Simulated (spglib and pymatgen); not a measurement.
Space group C2/c (No. 15); a = 8.988 Å, b = 5.201 Å, c = 5.500 Å, α = γ = 90.00°, β = 123.67°

| atom | site | symmetry | x | y | z |
|---|---|---|---|---|---|
| V | 4d | -1 | 0.2500 | 0.2500 | 0.5000 |
| F | 8f | 1 | 0.3096 | 0.0510 | 0.2606 |
| F | 4e | 2 | 0.0000 | 0.1263 | 0.2500 |

Q: Decompose the zone-centre vibrations into irreducible representations and say which are IR or Raman active.

A: Point group 2/m, 8 atoms in the primitive cell, 24 modes. Γ = 4Ag + 5Bg + 7Au + 8Bu. Acoustic: Au + 2Bu. IR active: 6Au + 6Bu. Raman active: 4Ag + 5Bg. Silent: none. (Labels as in phonopy's character tables, standard setting.)

Coordinates from mp-1178903 of the Materials Project (computed, not measured). By spglib and pymatgen, symprec 0.01 Å.
